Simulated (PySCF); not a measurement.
Members of the series CXY, Y = H; each row names its spin state. All species are isolated molecules in the gas phase. One relaxed conformer stands for each flexible species; it need not be the lowest. Strings in code marks are SMILES.

The numbers are results of PBE-D3(BJ)/def2-TZVP // PBE0-D3(BJ)/def2-TZVP (PySCF), not measurements. 

```tsv
species	highest occupied spin orbital (eV)
X = H, multiplicity 3 (`[CH2]` (lower triplet))	-5.69
X = fluoro, multiplicity 3 (`[CH]F` (excited triplet))	-4.80
X = chloro, multiplicity 3 (`Cl[CH]` (triplet; the order of the spin states depends on the level))	___
X = hydroxy, multiplicity 1 (`[CH]O` (lower singlet; H–C–O–H torsion 0°))	–
X = hydroxy, multiplicity 3 (`[CH]O` (excited triplet; H–C–O–H torsion 102°))	-4.44
X = amino, multiplicity 1 (`N[CH]` (lower singlet))	–
X = cyano, multiplicity 3 (`C([CH])#N` (lower triplet))	-6.62
X = ethynyl, multiplicity 3 (`C([CH])#C` (lower triplet))	-5.26
X = mercapto, multiplicity 3 (`[CH]S` (excited triplet; H–C–S–H torsion 98°))	___
X = formyl, multiplicity 1 (`[CH]C=O` (singlet; the order of the spin states depends on the level; H–C–C–O torsion 83°))	–
X = formyl, multiplicity 3 (`[CH]C=O` (triplet; the order of the spin states depends on the level; H–C–C–O torsion 0°))	-6.30
X = isocyano, multiplicity 3 (`[N+](#[C-])[CH]` (lower triplet))	-5.95
```

Problem. Fill in the missing entries.

Solution. 
- X = chloro, multiplicity 3 (`Cl[CH]` (triplet; the order of the spin states depends on the level)), highest occupied spin orbital (eV): -4.93
- X = mercapto, multiplicity 3 (`[CH]S` (excited triplet; H–C–S–H torsion 98°)), highest occupied spin orbital (eV): -5.01
